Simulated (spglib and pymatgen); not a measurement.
Film: CeSi3Os, I4mm (No. 107), a = b = 4.2126 Å, c = 9.9912 Å, α = β = γ = 90.00°.

Substrate: Cu, Fm-3m (No. 225), a = b = c = 3.5774 Å, α = β = γ = 90.00°; face (111).

How well do low-index faces of CeSi3Os match Cu (111)? Give a small common cell within about 3 % in length and 1 % in angle.

Several could match; the one computed here: lattice matching after Zur and McGill, cells up to 250 Å², about 3 % in length and 1 % in angle, strain as put on the film; geometry alone, chemistry at the interface ignored.

```json
[
 {"film face": "(001)", "film meshes": "12", "substrate meshes": "38", "area (Å²)": "210.6", "side 1 (Å)": "13.39", "side 2 (Å)": "16.59", "angle (°)": "71.5", "strain 1 (%)": "+0.5", "strain 2 (%)": "-1.6"},
 {"film face": "(100)", "film meshes": "none", "substrate meshes": "–", "area (Å²)": "–", "side 1 (Å)": "–", "side 2 (Å)": "–", "angle (°)": "–", "strain 1 (%)": "–", "strain 2 (%)": "–"},
 {"film face": "(110)", "film meshes": "6", "substrate meshes": "32", "area (Å²)": "177.3", "side 1 (Å)": "10.12", "side 2 (Å)": "17.53", "angle (°)": "90.0", "strain 1 (%)": "+1.3", "strain 2 (%)": "-1.9"},
 {"film face": "(101)", "film meshes": "7", "substrate meshes": "29", "area (Å²)": "160.7", "side 1 (Å)": "11.59", "side 2 (Å)": "14.08", "angle (°)": "79.8", "strain 1 (%)": "-2.1", "strain 2 (%)": "+2.6"}
]
```

Cu: Structure: Materials Project mp-30, relaxed with DFT.

The structure is the DFT-relaxed one (GGA, GGA+U or r2SCAN) of Materials Project entry mp-1068364. Analysis: spglib and pymatgen, 0.01 Å.
